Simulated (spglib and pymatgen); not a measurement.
Space group P2₁/c (No. 14); a = 11.7562 Å, b = 7.4038 Å, c = 11.1742 Å, α = 90.00°, β = 111.23°, γ = 90.00°

| atom | site | symmetry | x | y | z |
|---|---|---|---|---|---|
| Na | 4e | 1 | 0.3600 | 0.8907 | 0.1210 |
| Sm | 4e | 1 | 0.1526 | 0.1102 | 0.4090 |
| P | 4e | 1 | 0.3061 | 0.3845 | 0.2506 |
| P | 4e | 1 | 0.1754 | 0.6029 | 0.2502 |
| S | 4e | 1 | 0.0922 | 0.6861 | 0.0645 |
| S | 4e | 1 | 0.4108 | 0.4917 | 0.1617 |
| S | 4e | 1 | 0.7188 | 0.2959 | 0.1335 |
| S | 4e | 1 | 0.1935 | 0.1864 | 0.1452 |
| S | 4e | 1 | 0.0508 | 0.4793 | 0.3132 |
| S | 4e | 1 | 0.3782 | 0.2994 | 0.4349 |

Q: Decompose the zone-centre vibrations into irreducible representations and say which are IR or Raman active.

A: Point group 2/m, 40 atoms in the primitive cell, 120 modes. Γ = 30Ag + 30Bg + 30Au + 30Bu. Acoustic: Au + 2Bu. IR active: 29Au + 28Bu. Raman active: 30Ag + 30Bg. Silent: none. (Labels as in phonopy's character tables, standard setting.)

Structure: Materials Project mp-561232, relaxed with DFT. By spglib and pymatgen, symprec 0.01 Å.
